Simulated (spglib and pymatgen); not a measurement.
Simulated powder pattern, Co Kα, λ = 1.79026 Å (kinematic, ideal powder, no thermal factors, no anomalous dispersion; the 14 strongest lines at most, above 1 %, up to 2θ = 90°):

| 2θ (°) | I/Imax (%) |
|---|---|
| 32.80 | 9.3 |
| 38.39 | 23 |
| 38.52 | 29 |
| 38.78 | 100 |
| 46.87 | 26 |
| 47.28 | 35 |
| 53.37 | 15 |
| 57.32 | 10 |
| 62.22 | 11 |
| 62.48 | 11 |
| 68.77 | 17 |
| 73.03 | 9.5 |
| 77.39 | 8.6 |
| 82.17 | 12 |

**Question.** To which candidate does the pattern belong?
A. Pr3Sb4Pt3, I-43d (No. 220), a = b = c = 9.9830 Å, α = β = γ = 90.00°
B. Li2PrSb2, P4/nmm, origin choice 1 (No. 129), a = b = 4.6170 Å, c = 11.1061 Å, α = β = γ = 90.00°
C. Pr3Sb5Pd6, Pmmn, origin choice 1 (No. 59), a = 4.4643 Å, b = 13.5053 Å, c = 10.2540 Å, α = β = γ = 90.00°

**Answer.** C, Pr3Sb5Pd6, Pmmn, origin choice 1 (No. 59), a = 4.4643 Å, b = 13.5053 Å, c = 10.2540 Å, α = β = γ = 90.00°

Other candidates: Li2PrSb2, DFT-relaxed, Materials Project mp-22446; Pr3Sb4Pt3, DFT-relaxed, Materials Project mp-1105663.

The structure is the DFT-relaxed one (GGA, GGA+U or r2SCAN) of Materials Project entry mp-542566. Worked out with spglib and pymatgen to 0.01 Å.
